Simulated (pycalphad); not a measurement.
# Effect of Cu content in Al-Cu

Source of the numbers: pycalphad with the COST 507 light-alloy database (1999); pressure 1 atm. These are 1990s assessments: newer ones move some temperatures and phases. Amounts are mole fractions of atoms.

| alloy | liquidus (°C) | first solid | solidus (°C) | phases at 477 °C |
|---|---|---|---|---|
| Al-35.02Cu (wt.%) | ? | ? | ? | ? |
| Al-58.3Cu (wt.%) | 666 | ALCU_EPSILON | 596 | ALCU_THETA 0.76, ALCU_ETA 0.24 |
| Al-87.31Cu (wt.%) | 1044 | BCC_A2 | 1043 | GAMMA_D83 0.53, FCC_A1 0.47 |

### Question
What belongs in the gaps?

### Answer

- Al-35.02Cu (wt.%), liquidus (°C): 554
- Al-35.02Cu (wt.%), first solid: ALCU_THETA
- Al-35.02Cu (wt.%), solidus (°C): 548
- Al-35.02Cu (wt.%), phases at 477 °C: ALCU_THETA 0.56, FCC_A1 0.44

Database names, with the compositions (at.%) that they take in these runs: ALCU_THETA: Al 67 Cu 32; ALCU_EPSILON: Cu 54 Al 46; ALCU_ETA: Cu 50 Al 49; GAMMA_D83: Cu 69 Al 31. FCC_A1 is fcc; BCC_A2 is bcc.
